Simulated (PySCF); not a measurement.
Homolysis of single bonds, series SiF3-X. Isolated molecules, 0 K electronic values unless said otherwise. One relaxed conformer stands for each flexible species; it need not be the lowest. Strings in code marks are SMILES.

Computed with PySCF with PBE-D3(BJ)/def2-TZVP // r2SCAN-D4/def2-TZVP. 

```csv
species,dipole moment (D),highest occupied spin orbital (eV)
radical fragment (`F[Si](F)F`),1.02,-6.47
radical fragment (`F[Si](F)Cl`),…,-6.22
whole molecule (`N[Si](F)(F)F`),2.79,–
radical fragment (`N[Si](F)F`),–,-5.10
whole molecule (`F[Si]([SeH])(F)F`),1.50,–
radical fragment (`[AlH2]`),…,-4.64
```

Fill in the missing entries.


- radical fragment (`F[Si](F)Cl`), dipole moment (D): 0.89
- radical fragment (`[AlH2]`), dipole moment (D): 0.39
